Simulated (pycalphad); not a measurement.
Source of the numbers: pycalphad with the COST 507 light-alloy database (1999); pressure 1 atm. These are 1990s assessments: newer ones move some temperatures and phases. Kinetics are ignored, which matters at the lower temperatures.

## Cu-1.552Cr (wt.%): equilibrium cooling sequence

```
T (K)   phases above  phases below
------  ------------  ------------
1356.3        liquid  bcc + liquid
1347.9  bcc + liquid     bcc + fcc
```

Changes were sought between steps of 75 K, so a narrower field can be missed.
